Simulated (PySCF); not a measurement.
Gas-phase reaction: 4 GeCl3 + Br2 → GeBr2 + 3 GeCl4

Method: PySCF energies plus ideal-gas RRHO corrections (1 bar). † marks an energy on the PBE0/def2-TZVP geometry and frequencies; other levels use their own. Open shells (unrestricted): GeCl3 (multiplicity 2); the rest are closed-shell singlets. Br, Ge: all electrons, no relativistic terms. GeCl3: computed as isolated molecules; such fragments, hydroxides, amides, oligomers or adducts are transient or little studied in the gas.

```tsv
level	ΔH°(298 K), kJ
BLYP/def2-TZVP†	-509
PBE/def2-TZVP†	[?]
PBE0/def2-TZVP	-592
r2SCAN/def2-TZVP†	-584
ωB97M-V/def2-TZVP†	[?]
```

**Question.** Some entries are withheld; supply them.

**Answer.** 
- PBE/def2-TZVP†, ΔH°(298 K), kJ: -551
- ωB97M-V/def2-TZVP†, ΔH°(298 K), kJ: -632
